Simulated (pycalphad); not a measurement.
All values are pycalphad results on the COST 507 light-alloy database (1999) (1 atm), not direct measurements. No gas phase is included, though pure Mg would boil below 1600 K. The data set is of 1999 and partly superseded. Kinetics are ignored, which matters at the lower temperatures.

Mg-32.6Cu (at.%): equilibrium cooling sequence

```tsv
T (K)	phases above	phases below
840.7	liquid	CUMG2 + liquid
759.7	CUMG2 + liquid	CUMG2 + hcp
```

Changes were sought between steps of 40 K, so a narrower field can be missed.

Database names, with the compositions (at.%) that they take in these runs: CUMG2: Mg 67 Cu 33.
